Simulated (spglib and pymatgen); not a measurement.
**Gd₂Co₂I: one structure**

```cif
data_Co4Gd4I2
_chemical_formula_sum 'Gd4 Co4 I2'
_space_group_name_H-M_alt 'P63/mmc'
_space_group_IT_number 194
_space_group_name_Hall '-P 6c 2c'
_cell_length_a 4.02104
_cell_length_b 4.02104
_cell_length_c 17.12762
_cell_angle_alpha 90.000
_cell_angle_beta 90.000
_cell_angle_gamma 120.000
loop_
_atom_site_label
_atom_site_type_symbol
_atom_site_symmetry_multiplicity
_atom_site_Wyckoff_symbol
_atom_site_fract_x
_atom_site_fract_y
_atom_site_fract_z
_atom_site_occupancy
Gd1 Gd 4 e 0.00000 0.00000 0.10506 1
Co1 Co 4 f 0.66667 0.33333 0.00251 1
I1 I 2 c 0.33333 0.66667 0.25000 1
```

Problem. Compute the powder pattern for Cu Kα radiation (λ = 1.54184 Å).

Solution. Simulated powder pattern, Cu Kα, λ = 1.54184 Å (kinematic, ideal powder, no thermal factors, no anomalous dispersion; the 30 strongest lines at most, above 1 %, up to 2θ = 90°):

```
2θ (°)  d (Å)  I/Imax (%)          hkl
------  -----  ----------  -----------
10.33   8.564         9.8       (0002)
25.58   3.482          21   (1 0 -1 0)
26.11   3.413          14   (1 0 -1 1)
27.65   3.226         6.0   (1 0 -1 2)
30.06   2.973          11   (1 0 -1 3)
31.34   2.855         5.5       (0006)
33.16   2.702         100   (1 0 -1 4)
36.80   2.442         4.8   (1 0 -1 5)
40.88   2.208          16   (1 0 -1 6)
42.21   2.141         9.3       (0008)
45.09   2.011          42   (1 1 -2 0)
45.30   2.002         3.8   (1 0 -1 7)
52.56   1.741         3.1   (2 0 -2 0)
52.85   1.732         1.9   (2 0 -2 1)
53.50   1.713         2.3   (0 0 0 10)
55.15   1.665         1.9   (2 0 -2 3)
55.94   1.644         6.7   (1 1 -2 6)
57.11   1.613          21   (2 0 -2 4)
60.21   1.537          10  (1 0 -1 10)
62.48   1.486         4.4   (2 0 -2 6)
63.47   1.466          16   (1 1 -2 8)
71.71   1.316         2.5   (2 1 -3 0)
72.50   1.304         5.3  (1 1 -2 10)
73.89   1.283         1.6   (2 1 -3 3)
75.58   1.258          18   (2 1 -3 4)
78.30   1.221         4.9  (2 0 -2 10)
80.33   1.195         4.3   (2 1 -3 6)
82.97   1.164         2.1  (1 1 -2 12)
83.23   1.161         6.9   (3 0 -3 0)
83.81   1.154         4.0  (1 0 -1 14)
```

Structure: Materials Project mp-1206201, relaxed with DFT. (spglib and pymatgen; tolerance 0.01 Å.)
